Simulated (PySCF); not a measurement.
SMILES c1c(ccc(C#C)c1)O (GFN2-xTB optimised geometry):

```
15

C     -1.982    -2.832     0.003
C     -1.375    -1.796     0.001
C     -0.659    -0.576     0.000
C     -1.340     0.640     0.000
C     -0.641     1.830     0.000
C      0.750     1.825     0.000
O      1.477     2.974     0.000
C      1.435     0.612     0.000
C      0.737    -0.576     0.000
H     -2.514    -3.736     0.004
H     -2.420     0.646    -0.001
H     -1.174     2.772     0.000
H      0.886     3.736     0.002
H      2.514     0.627     0.000
H      1.268    -1.517     0.000
```

Level of theory: B3LYP/def2-TZVP (PySCF 2.14.0).

What are the frontier orbital energies and the dipole moment?

HOMO-2 -7.70 eV, HOMO-1 -7.44 eV, HOMO -6.16 eV, LUMO -0.87 eV, LUMO+1 -0.68 eV; dipole moment 1.74 D.

Meta-Löwdin charges at B3LYP/def2-TZVP: C1 -0.23, C2 -0.03, C3 -0.02, C4 -0.09, C5 -0.18, C6 0.23, O7 -0.46, C8 -0.15, C9 -0.09, H10 0.17, H11 0.13, H12 0.11, H13 0.35, H14 0.13, H15 0.13.
